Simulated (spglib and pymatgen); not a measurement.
This cell was written in a non-standard basis with a shifted origin.

```
CELL_PARAMETERS angstrom
     -5.66515    -7.89829    10.40197
      6.90429     2.38525    -4.02466
      8.76148    -3.26664    10.84959
ATOMIC_POSITIONS crystal
  Ag 0.01261 0.61631 0.95184
  Ag 0.57637 0.96195 0.66996
  Ag 0.01261 0.23489 0.42072
  Ag 0.57637 0.58053 0.13884
  O  0.88017 0.87808 0.35638
  O  0.66749 0.24727 0.96449
  O  0.88017 0.57580 0.14862
  O  0.24211 0.26985 0.57153
  O  0.34687 0.92699 0.51915
  O  0.92149 0.94957 0.12619
  O  0.92149 0.62827 0.33749
  O  0.70881 0.62104 0.94206
  O  0.66749 0.56857 0.75319
  O  0.33471 0.38477 0.70393
  O  0.25427 0.81207 0.38675
  O  0.70881 0.31876 0.73430
  O  0.25427 0.76411 0.74415
  O  0.33471 0.43273 0.34653
  P  0.97935 0.86695 0.80377
  P  0.97935 0.88447 0.60205
  P  0.60963 0.31237 0.48863
  P  0.60963 0.32989 0.28691
  Pd 0.29449 0.09842 0.04534
  Pd 0.29449 0.59842 0.04534
```

**Question.** Determine the space group and list the independent atoms.

**Answer.** Monoclinic, point group 2/m, Pearson symbol mS48; the primitive cell holds 24 atoms. Sites, in one of the equivalent choices of origin:

Space group C2/c (No. 15); a = 16.020 Å, b = 5.810 Å, c = 8.340 Å, α = γ = 90.00°, β = 116.94°

```
atom  site  symmetry       x       y       z
----  ----  --------  ------  ------  ------
Ag      8f         1  0.2344  0.1409  0.2937
P       8f         1  0.3991  0.1576  0.1579
Pd      4a        -1  0.0000  0.0000  0.0000
O       8f         1  0.3213  0.0201  0.5953
O       4e         2  0.0000  0.5262  0.2500
O       8f         1  0.1056  0.1865  0.6950
O       8f         1  0.1039  0.2072  0.0050
```

Structure: Materials Project mp-1190325, relaxed with DFT. (spglib and pymatgen; tolerance 0.01 Å.)
